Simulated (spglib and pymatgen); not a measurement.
Space group Pnma (No. 62); a = 10.4009 Å, b = 3.4386 Å, c = 12.0664 Å, α = β = γ = 90.00°

```json
[
 {"atom": "Ba", "site": "4c", "symmetry": ".m.", "x": "0.2468", "y": "0.7500", "z": "0.3505"},
 {"atom": "Ho", "site": "4c", "symmetry": ".m.", "x": "0.4223", "y": "0.2500", "z": "0.1088"},
 {"atom": "Ho", "site": "4c", "symmetry": ".m.", "x": "0.0735", "y": "0.7500", "z": "0.1107"},
 {"atom": "O", "site": "4c", "symmetry": ".m.", "x": "0.4306", "y": "0.2500", "z": "0.4261"},
 {"atom": "O", "site": "4c", "symmetry": ".m.", "x": "0.0189", "y": "0.2500", "z": "0.7173"},
 {"atom": "O", "site": "4c", "symmetry": ".m.", "x": "0.1143", "y": "0.2500", "z": "0.4825"},
 {"atom": "O", "site": "4c", "symmetry": ".m.", "x": "0.2095", "y": "0.2500", "z": "0.1571"}
]
```

**Question.** Generate every atomic position in the conventional cell.

**Answer.** 28 atoms, in fractional coordinates:

```csv
atom,x,y,z
Ba,0.2468,0.7500,0.3505
Ba,0.2532,0.2500,0.8505
Ba,0.7468,0.7500,0.1495
Ba,0.7532,0.2500,0.6495
Ho,0.0777,0.7500,0.6088
Ho,0.4223,0.2500,0.1088
Ho,0.5777,0.7500,0.8912
Ho,0.9223,0.2500,0.3912
Ho,0.0735,0.7500,0.1107
Ho,0.4265,0.2500,0.6107
Ho,0.5735,0.7500,0.3893
Ho,0.9265,0.2500,0.8893
O,0.0694,0.7500,0.9261
O,0.4306,0.2500,0.4261
O,0.5694,0.7500,0.5739
O,0.9306,0.2500,0.0739
O,0.0189,0.2500,0.7173
O,0.4811,0.7500,0.2173
O,0.5189,0.2500,0.7827
O,0.9811,0.7500,0.2827
O,0.1143,0.2500,0.4825
O,0.3857,0.7500,0.9825
O,0.6143,0.2500,0.0175
O,0.8857,0.7500,0.5175
O,0.2095,0.2500,0.1571
O,0.2905,0.7500,0.6571
O,0.7095,0.2500,0.3429
O,0.7905,0.7500,0.8429
```

The structure is the DFT-relaxed one (GGA, GGA+U or r2SCAN) of Materials Project entry mp-17363. By spglib and pymatgen, symprec 0.01 Å.
